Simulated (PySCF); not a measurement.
B3LYP has the VWN-RPA correlation part, as in Gaussian. 

```xyz
14

B     -1.5160    -1.2835     0.0482
C     -1.0145     0.1619     0.2395
C     -1.9796     1.0926     0.4231
C      0.3888     0.5425     0.2423
C      1.4107    -0.3077     0.0566
N      2.7359     0.0352    -0.0216
H     -2.6956    -1.4851     0.0545
H     -0.7841    -2.2203    -0.1031
H     -3.0262     0.8145     0.4232
H     -1.7501     2.1454     0.5770
H      0.6155     1.5978     0.3969
H      1.2139    -1.3628    -0.1011
H      2.9939     0.9500     0.3100
H      3.4075    -0.6805     0.1928
```

Charge 0, multiplicity 1.

Q: Give the Mulliken and meta-Löwdin atomic charges from B3LYP-D3(BJ)/def2-TZVP // PBE0-D4/def2-TZVP (PySCF).

A: 
```
atom  Mulliken (e)  meta-Löwdin (e)
----  ------------  ---------------
B1           -0.01            -0.01
C2            0.05            -0.06
C3           -0.24            -0.22
C4           -0.21            -0.20
C5            0.04             0.01
N6           -0.42            -0.43
H7           -0.02             0.00
H8           -0.04            -0.01
H9            0.12             0.12
H10           0.10             0.11
H11           0.07             0.09
H12           0.12             0.12
H13           0.22             0.24
H14           0.23             0.24
```
